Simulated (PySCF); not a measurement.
C2H2BFO2, SMILES O=C1COB1F. Atoms are numbered in the order given.

```xyz
8

O      1.2125    -1.6956     0.0000
C      0.3886    -0.8281     0.0000
C     -1.1658    -0.8458     0.0000
O     -1.2068     0.6190     0.0000
B      0.1443     0.7826     0.0000
F      0.7964     1.9182     0.0000
H     -1.6360    -1.2601    -0.9059
H     -1.6360    -1.2601     0.9059
```
Charge 0, spin multiplicity 1.

Coordinates come from a B3LYP-D3(BJ)/def2-SVP optimisation. The structure was generated by enumeration, and PubChem lists no compound with its InChIKey, so it may never have been made.

Method: PySCF with PBE/pcSseg-1.

GIAO shieldings, no solvent; atoms alike by connectivity are averaged. δ = σ(ref) − σ: ¹⁷O against H2O (σ = 334.3 ppm); ¹³C against TMS (σ = 182.0 ppm); ¹¹B against BF3 (σ = 83.9 ppm); ¹⁹F against CFCl3 (σ = 133.6 ppm); ¹H against TMS (σ = 31.49 ppm), references at their B3LYP-D3(BJ)/def2-TZVP geometries, non-relativistic.

```tsv
atoms	nucleus	count	δ (ppm)
O1	¹⁷O	1	823.2
O4	¹⁷O	1	238.2
C2	¹³C	1	[?]
C3	¹³C	1	89.7
B5	¹¹B	1	[?]
F6	¹⁹F	1	[?]
H7, H8	¹H	2	4.85
```

Some entries are withheld; supply them. (Estimate from the structure and the level; the computed values follow.)


- C2, δ (ppm): 230.9
- F6, δ (ppm): -108.7
- B5, δ (ppm): 13.7
